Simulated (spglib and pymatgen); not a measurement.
# La4MnS6O structure problem

```
La4MnS6O
1.0
    9.50805     0.00000     0.00000
   -4.75403     8.23421     0.00000
    0.00000     0.00000     6.86594
La Mn S O
8 2 12 2
Direct
  0.33333   0.66667   0.21487
  0.66667   0.33333   0.71487
  0.80272   0.60545   0.18298
  0.19727   0.80272   0.68298
  0.39455   0.19727   0.18298
  0.19728   0.39455   0.68298
  0.80273   0.19728   0.18298
  0.60545   0.80273   0.68298
  0.00000   0.00000   0.98449
  0.00000   0.00000   0.48449
  0.06173   0.53087   0.96086
  0.53086   0.06173   0.46086
  0.46913   0.53086   0.96086
  0.93827   0.46913   0.46086
  0.46914   0.93827   0.96086
  0.53087   0.46914   0.46086
  0.12351   0.24702   0.28524
  0.87649   0.12351   0.78524
  0.75298   0.87649   0.28524
  0.87649   0.75298   0.78524
  0.12351   0.87649   0.28524
  0.24702   0.12351   0.78524
  0.66667   0.33333   0.06084
  0.33333   0.66667   0.56084
```

Q: Compute the reciprocal basis b1, b2, b3 (a_i·b_j = 2π δ_ij).

A: rows in 1/Å:
```
0.6608  0.3815  0.0000
0.0000  0.7631  0.0000
0.0000  0.0000  0.9151
```

Zone volume 0.4615 Å⁻³.

Q: Reduce the Γ-centred 4×4×6 Monkhorst–Pack mesh by symmetry and time reversal: how many points are left?

A: 16 of 96.

Coordinates from mp-18292 of the Materials Project (computed, not measured). Analysis: spglib and pymatgen, 0.01 Å.
